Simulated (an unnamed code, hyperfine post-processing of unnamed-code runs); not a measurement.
# Hyperfine shifts in Na2FePCO7 from spin-polarised DFT, part 2 of 2

Wanted: contact shifts and dipolar anisotropies of 31P, 23Na and 13C in paramagnetic Na2FePCO7 at 320 K.

DFT, PBEsol+U, plane-wave PAW, default files, collinear spin, scalar-relativistic.

So far. Step 2 (The ferromagnetic state): Spin density in the ac plane at fractional y = 0.246, with atoms of Fe and P and Na and O and C within 0.2 Å of it.

## 3. Reversing single moments

Above the ordering point the moments are not free: their couplings set the Weiss constant, which scales every shift. Reversing one ion measures these couplings, and shows at once how much of each shift that ion sends.

Input file input.yaml:

```yaml
crystal:
  lattice:
    - [5.3036087713, 0.0, 0.0]
    - [0.0532895723, 6.5542640364, 0.0]
    - [0.2188973053, 0.4719840831, 8.8952627153]
  atoms:
    - { symbol: Fe, position: [0.7779165508, 0.7669721899, 0.8468477572], spin: -3.9 }
    - { symbol: Fe, position: [0.2220834492, 0.2330278101, 0.1531522428], spin: 3.9 }
    - { symbol: P, position: [0.7242572393, 0.258850816, 0.9273541896] }
    - { symbol: P, position: [0.2757427607, 0.741149184, 0.0726458104] }
    - { symbol: Na, position: [0.2511986334, 0.4905157739, 0.7647271603] }
    - { symbol: Na, position: [0.7488013666, 0.5094842261, 0.2352728397] }
    - { symbol: Na, position: [0.7718360131, 0.2206208254, 0.5837003182] }
    - { symbol: Na, position: [0.2281639869, 0.7793791746, 0.4162996818] }
    - { symbol: O, position: [0.4406460327, 0.2762057519, 0.974762674] }
    - { symbol: O, position: [0.5593539673, 0.7237942481, 0.025237326] }
    - { symbol: O, position: [0.115989521, 0.742079363, 0.9304624434] }
    - { symbol: O, position: [0.884010479, 0.257920637, 0.0695375566] }
    - { symbol: O, position: [0.7695394267, 0.0678770401, 0.8353113996] }
    - { symbol: O, position: [0.2304605733, 0.9321229599, 0.1646886004] }
    - { symbol: O, position: [0.792221414, 0.4433892275, 0.8180286462] }
    - { symbol: O, position: [0.207778586, 0.5566107725, 0.1819713538] }
    - { symbol: O, position: [0.5288606849, 0.7540993999, 0.6701519155] }
    - { symbol: O, position: [0.4711393151, 0.2459006001, 0.3298480845] }
    - { symbol: O, position: [0.9372813944, 0.7624591479, 0.6232540229] }
    - { symbol: O, position: [0.0627186056, 0.2375408521, 0.3767459771] }
    - { symbol: O, position: [0.3263644444, 0.2945799593, 0.5648315601] }
    - { symbol: O, position: [0.6736355556, 0.7054200407, 0.4351684399] }
    - { symbol: C, position: [0.7120357238, 0.7380012352, 0.57064978] }
    - { symbol: C, position: [0.2879642762, 0.2619987648, 0.42935022] }
magnetization:
  spin_polarized: true
kpoints:
  mp_grid: { grid: [4, 3, 3] }
scf:
  lower_state_search: "off"
  occupations: { method: fermi_dirac, width: 0.02 }
hamiltonian:
  xc: pbesol
  hubbard: [{ species: Fe, l: d, u_eff: 4 }]
output:
  efg:
    contact_densities: true
    quadrupole_moments_barn: { Na: 0.104, O: -0.02558 }
  forces: false
```

On the command line:

```console
$ dft run input.yaml --threads 8 --pin off --max-ram 16384MiB --backend cpu --events-out ev --progress --plain --runs-dir out
```

The log of the run:

```text
[a pick of lines, long numbers rounded; other set-up, energy and force rows are left out]
[...]
atom   1  Fe V_zz =    +1.872403   η = 0.4642   by run symmetry: allowed
[...]
atom   2  Fe V_zz =    +1.872511   η = 0.4642   by run symmetry: allowed
[...]
atom   3  P  V_zz =    -0.563220   η = 0.8257   by run symmetry: allowed
[...]
atom   4  P  V_zz =    -0.563230   η = 0.8257   by run symmetry: allowed
[...]
atom   5  Na V_zz =    -0.844845   η = 0.7814   by run symmetry: allowed   C_q = -2.1245 MHz
[...]
atom   6  Na V_zz =    -0.844845   η = 0.7814   by run symmetry: allowed   C_q = -2.1245 MHz
[...]
atom   7  Na V_zz =    +1.400225   η = 0.7056   by run symmetry: allowed   C_q = +3.5212 MHz
[...]
atom   8  Na V_zz =    +1.400226   η = 0.7056   by run symmetry: allowed   C_q = +3.5212 MHz
[...]
atom   9  O  V_zz =    +9.579940   η = 0.3560   by run symmetry: allowed   C_q = -5.9254 MHz
[...]
atom  14  O  V_zz =    +9.757887   η = 0.2621   by run symmetry: allowed   C_q = -6.0355 MHz
[...]
atom  15  O  V_zz =    +8.592238   η = 0.2783   by run symmetry: allowed   C_q = -5.3145 MHz
[...]
atom  16  O  V_zz =    +8.592232   η = 0.2783   by run symmetry: allowed   C_q = -5.3145 MHz
[...]
atom  17  O  V_zz =   +10.031487   η = 0.2589   by run symmetry: allowed   C_q = -6.2047 MHz
[...]
atom  18  O  V_zz =   +10.031382   η = 0.2589   by run symmetry: allowed   C_q = -6.2046 MHz
[...]
atom  19  O  V_zz =    +9.984435   η = 0.3359   by run symmetry: allowed   C_q = -6.1756 MHz
[...]
atom  20  O  V_zz =    +9.984346   η = 0.3359   by run symmetry: allowed   C_q = -6.1755 MHz
[...]
atom  21  O  V_zz =   -10.796481   η = 0.9143   by run symmetry: allowed   C_q = +6.6779 MHz
[...]
atom  22  O  V_zz =   -10.796528   η = 0.9143   by run symmetry: allowed   C_q = +6.6779 MHz
[...]
atom  23  C  V_zz =    +2.386158   η = 0.2656   by run symmetry: allowed
[...]
atom  24  C  V_zz =    +2.386153   η = 0.2656   by run symmetry: allowed
[...]
Occupation matrices written to <dir>
```

It took 27 s on 8 threads of Arm Neoverse V2, shared host; peak memory 2.3 GiB.

The parallel state has -24632.1804 eV at zero smearing. Each flip reverses one ion with all its periodic images. It gives an energy and, by half the change of the contact field, the share of that set of ions in each shift at 320 K (ppm; atoms of one site can get unlike shares):

```
atom reversed  energy (eV)  change (meV)             P     Na(1)      Na(2)            C         O(1)        O(2)         O(3)
          Fe1  -24632.1938         -13.4  8590 / 11900  23 / 302  233 / 688  -354 / -5.6  270 / 28300  23 / 29700  433 / 32000
```

In mean-field theory Θ = ΔE (S + 1) / (6 S k_B): Θ = -36 K. Couplings between an ion and its own images are missing, and in this cell images lie no farther than 1.2 times the shortest distance between magnetic ions, so couplings that may matter are lost and this Θ is not relied on. Θ = 0 is used for the shifts.

## 4. Other levels of theory

Spin transfer to the ligands hangs on how far the functional delocalises the open shell, so other levels show how much the fields depend on it.

Contact fields (T) with all moments parallel; times on 8 threads of Arm Neoverse V2, shared host.

```
            level  moment (μB)  time     P   Na(1)  Na(2)        C  O(1)  O(2)
PBEsol +U Fe 4 eV        10.00  22 s  4.19  0.0665  0.188  -0.0735  5.83  6.06
PBEsol +U Fe 3 eV        10.00  16 s  4.34  0.0705  0.199  -0.0759  6.04  6.34
   LDA +U Fe 3 eV        10.00  22 s  4.19  0.0742  0.198   -0.112  5.85  6.24
```

## 5. From fields to shifts

The shift is δ = B · g μB (S + 1) / (3 k_B (T − Θ)) with g = 2; at 320 K and Θ = 0 K one tesla gives 4898 ppm. The anisotropy is a sum over point dipoles on the Fe ions, scaled alike; on atoms bound to Fe, spin in their own p shell adds an anisotropy that this leaves out.

```
 site  nucleus  δ_iso (ppm)  with the calculated Θ  reduced anisotropy (ppm)  asymmetry
    P      31P        20500                  18400                     -1170       0.68
Na(1)     23Na          326                    292                       682       0.54
Na(2)     23Na          921                    828                       810       0.76
    C      13C         -360                   -323                      3090       0.03
 O(1)      17O        28600                  25700                      5480       0.17
 O(2)      17O        29700                  26700                      6110       0.17
 O(3)      17O        32500                  29100                      5800       0.06
 O(4)      17O        23000                  20600                      4480       0.06
 O(5)      17O        13700                  12300                      4860       0.14
 O(6)      17O        13000                  11700                      4720       0.05
 O(7)      17O          582                    523                      1020       0.14
```

The reduced anisotropy is δ_zz − δ_iso, with zz the principal value farthest from δ_iso. The Weiss constant adds its own doubt: exchange couplings from semilocal functionals with a U can miss even their sign, and a Θ lower by 100 K would lower every shift by 24 %.

31P MAS at 7.05 T (121.6 MHz), 60 kHz, 320 K; contact and dipolar shift alone, no orbital or quadrupolar part; lines under 1.5 % of the strongest are left out. NMR lines, with heights relative to the strongest:

```
position (ppm)     label  intensity
       19041.9      P -3        4.3
       19535.2      P -2         20
       20028.6      P -1         48
       20521.9  P centre        100
       21015.2      P +1         67
       21508.5      P +2         14
       22001.9      P +3        2.9
```

23Na MAS at 7.05 T (79.4 MHz), 60 kHz, 320 K; contact and dipolar shift alone, no orbital or quadrupolar part; lines under 1.5 % of the strongest are left out. NMR lines, with heights relative to the strongest:

```
position (ppm)         label  intensity
        -429.6      Na(1) -1        6.8
         166.3      Na(2) -1         10
         325.6  Na(1) centre        100
         921.5  Na(2) centre         93
        1080.8      Na(1) +1        5.7
        1676.7      Na(2) +1        8.6
        2432.0      Na(2) +2        1.7
```

## 6. Outcome

| Item | Value |
| --- | --- |
| spin of Fe | 2.50 |
| Weiss constant, mean field (rough, not used) | -36 K |
| 31P contact shift at 320 K, Θ = 0 K | 20500 ppm |
| 23Na contact shift at 320 K, Θ = 0 K | 326, 921 ppm |
| 13C contact shift at 320 K, Θ = 0 K | -360 ppm |
| 17O contact shift at 320 K, Θ = 0 K | 28600, 29700, 32500, 23000, 13700, 13000, 582 ppm |

What this shows: At 320 K the Fe moments shift 31P on P by 20500 ppm, 23Na on Na(1) by 326 ppm, 23Na on Na(2) by 921 ppm, 13C on C by -360 ppm, 17O on O(1) by 28600 ppm and 17O on O(2) by 29700 ppm, scaled with a pure Curie law. No measured Weiss constant is at hand, and the one from single flips is too rough to scale with, so the shifts are given for a pure Curie law; each 30 K of Θ would move them by about 9 %. The calculated Θ of -36 K would multiply them by 0.90. Over the levels shown that keep the moment, the field at P runs from 4.19 T (PBEsol +U Fe 4 eV) to 4.34 T (PBEsol +U Fe 3 eV). 1 further run of this session (trial settings, or flips that did not finish) is not shown. The shift of C is negative: the spin density at the nucleus is opposite to the Fe moments, the mark of spin polarisation outweighing delocalisation. All this holds only well above the ordering temperature and the strongest exchange, neither of which is computed. The orbital (chemical) shift and the pseudocontact shift from g anisotropy are not included. For anions bound to the magnetic ion the point-dipole anisotropy lacks the spin in their own p orbitals, and their lines are broad and relax fast. On O(5), O(6) and O(7) total and valence fields differ by over a quarter of the total (by up to 2.9 times the total); that core part hangs on the functional and on the program's treatment of the cores, and where it exceeds the total neither size nor sign of the shift is settled. The dipole sum is for a spherical crystallite; bulk susceptibility, which broadens real lines, and quadrupolar couplings are left out.

[Logs are printed without paths, hosts, clocks, repeated set-up lines and the standing remarks that a program may print on its own settings, such as how far it seeks lower states.]

[Hosts, paths, dates, database ids (printed as entryN), source tags and the programs' standing remarks are cut or masked in the printed files.]
